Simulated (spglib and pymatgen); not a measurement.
# CeMnSi$_{2}$ in Cmcm

Space group Cmcm (No. 63); a = 4.0467 Å, b = 17.5059 Å, c = 4.0085 Å, α = β = γ = 90.00°

```csv
atom,site,symmetry,x,y,z
Ce,4c,m2m,0.0000,0.1009,0.7500
Mn,4c,m2m,0.0000,0.2499,0.2500
Si,4c,m2m,0.0000,0.6751,0.2500
Si,4c,m2m,0.0000,0.5358,0.2500
```

### Question
Describe the stacking of atomic layers parallel to (110) and the surface mesh of an ideal cut.

### Answer
Surface mesh 4.009 Å × 8.984 Å, angle 90.0°, area 36.01 Å². The stacking repeats (up to a lateral shift) every 3.943 Å. Layers (atoms within 0.1 Å grouped), per mesh:

| layer | height (Å) | atoms | gap to next (Å) |
|---|---|---|---|
| 1 | 0.00 | Ce | 0.59 |
| 2 | 0.59 | Mn | 0.30 |
| 3 | 0.88 | Si | 0.55 |
| 4 | 1.43 | Si | 0.28 |
| 5 | 1.71 | Si | 0.55 |
| 6 | 2.26 | Si | 0.30 |
| 7 | 2.56 | Mn | 0.59 |
| 8 | 3.15 | Ce | 0.80 |

Structure: Materials Project mp-5901, relaxed with DFT. Analysis: spglib and pymatgen, 0.01 Å.
